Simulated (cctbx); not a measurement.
# Solving a structure by charge flipping

Cell a = 8.7450 Å, b = 4.9880 Å, c = 7.0950 Å, α = 90.00°, β = 104.36°, γ = 90.00°; space group C2/c (no. 15); content Pt8 Sn4 Zn8.

The data are simulated with cctbx, not measured: synchrotron X-rays, λ = 0.7749 Å, to d = 0.8 Å, 80 % of the full sphere, strongest reflection 70000 counts, noise from counting, a 3 % proportional error and a noise floor of 15 counts (s.d.); no absorption, and some extinction, which the refinements don't model.

Charge flipping in P1 on normalised amplitudes to 0.8 Å, δ = 1.1 σ, 10 % of the reflections treated as weak, 300 cycles:

```text
cycle      R  skewness
    0  0.588     0.30
   25  0.449     2.79
   50  0.442     2.72
   75  0.449     2.62
  100  0.444     2.49
  125  0.443     2.68
  150  0.446     2.52
  175  0.451     2.50
  200  0.450     2.72
  225  0.442     2.39
  250  0.459     2.29
  275  0.446     2.28
origin shift          correlation  skewness
 0.422  0.351  0.124      0.866      3.01
 0.053  0.352  0.370      0.851      2.16
 0.302  0.351  0.459      0.845      2.52
 0.172  0.354  0.041      0.846      1.54
taken: symmetry correlation 0.866, skewness 3.01
peak      x       y       z  mult  height/sigma
Q1    0.1309  0.1433  0.5078    8     10.8
Q2    0.1388  0.3533  0.1528    8      6.0
Q3    0.0000  0.1307  0.7500    4      3.6
Q4    0.2351  0.1426  0.0041    8      3.0
Q5    0.0440  0.0287  0.3869    8      2.6
Q6    0.1419  0.0199  0.7446    8      2.2
Q7    0.0009  0.1384  0.5465    8      2.0
Q8    0.0371  0.3768  0.1986    8      1.9
```

The origin is taken among those within 0.04 of the best correlation, by the skewness of the map.

It took 0.31 s on 1 thread of Arm Neoverse V2 (shared host), peak memory 0.08 GiB.

**Question.** Which peaks are atoms, and which elements?

Heights follow Z only loosely here, so the multiplicities, which must add up to the content, decide. First model: Q1 = Pt1 (8 in the cell, height 10.8), Q2 = Zn1 (8 in the cell, height 6.0) and Q3 = Sn1 (4 in the cell, height 3.6). Against the true structure, Q1 is Pt, Q2 is Zn and Q3 is Sn; the other peaks are not atoms.

Least squares on F², isotropic:

```text
Rint 0.021, 305 unique reflections to 0.80 A
cycle     R1     wR2    GooF  max shift (A)
   1  0.2673  0.6306  25.237   0.08646
   2  0.0400  0.1156   4.626   0.00028
final R1 0.0401 wR2 0.1156 GooF 4.626  parameters 10  data/parameter 30.5
atom        x        y        z      Ueq    occ   su(xyz)  su(Uiso or U11)
Pt1    0.13230  0.13323  0.50755   0.0128  1.000  0.00014  0.0004
Zn1    0.14546  0.35122  0.14641   0.0129  1.000  0.00039  0.0006
Sn1    0.00000  0.14800  0.75000   0.0266  1.000  0.00044  0.0007
difference map: max 8.09 min -7.36 rms 0.84
Q1    0.0352  0.1519  0.8259    8    8.87  0.55 A from Sn1
Q2    0.1301  0.1601  0.4435    8    2.82  0.47 A from Pt1
Q3    0.1485  0.1709  0.5854    8    2.08  0.57 A from Pt1
Q4    0.1108  0.1566  0.7035    8    2.06  1.10 A from Sn1
Q5    0.1601  0.3012  0.0760    8    1.62  0.60 A from Zn1
```

Anisotropic refinement:

```text
Rint 0.021, 305 unique reflections to 0.80 A
cycle     R1     wR2    GooF  max shift (A)
   1  0.0401  0.1156   4.732   0.00296
   2  0.0092  0.0232   0.950   0.00000
final R1 0.0092 wR2 0.0232 GooF 0.950  parameters 23  data/parameter 13.3
atom        x        y        z      Ueq    occ   su(xyz)  su(Uiso or U11)
Pt1    0.13231  0.13330  0.50733   0.0126  1.000  0.00003  0.0001
Zn1    0.14549  0.35104  0.14602   0.0135  1.000  0.00008  0.0003
Sn1    0.00000  0.14802  0.75000   0.0267  1.000  0.00009  0.0003
difference map: max 0.77 min -0.98 rms 0.24
Q1    0.2151  0.3278  0.5576    8    0.78  1.21 A from Pt1
Q2    0.1778  0.1426  0.3243    8    0.76  1.45 A from Pt1
Q3    0.2054  0.4909  0.2095    8    0.69  0.92 A from Zn1
Q4    0.1611  0.1364  0.1218    8    0.66  1.10 A from Zn1
Q5    0.1538  0.2680  0.9662    8    0.63  1.36 A from Zn1
Q6    0.2183  0.3344  0.0805    8    0.61  0.88 A from Zn1
```

**Reading.** The refinement ends at R1 = 0.0092, wR2 = 0.0232, GooF = 0.95, with difference density between -0.98 and 0.77 e/Å³. Every site matches the true model in element, within 0.001 Å r.m.s., up to an allowed shift of origin.

True model:

```csv
atom,mult.,x,y,z,Ueq (Å²)
Pt1,8,0.6323,0.3667,0.5073,0.0127
Sn1,4,0,0.8521,3/4,0.0267
Zn1,8,0.8546,0.3511,0.8540,0.0135
```

The model is made up (kin elements in a known structure type, no relaxation), so it says nothing on whether the phase exists.

[Middle refinement cycles are left out of these outputs.]

[Logs are printed without paths, hosts, clocks, repeated set-up lines and the standing remarks that a program may print on its own settings, such as how far it seeks lower states.]
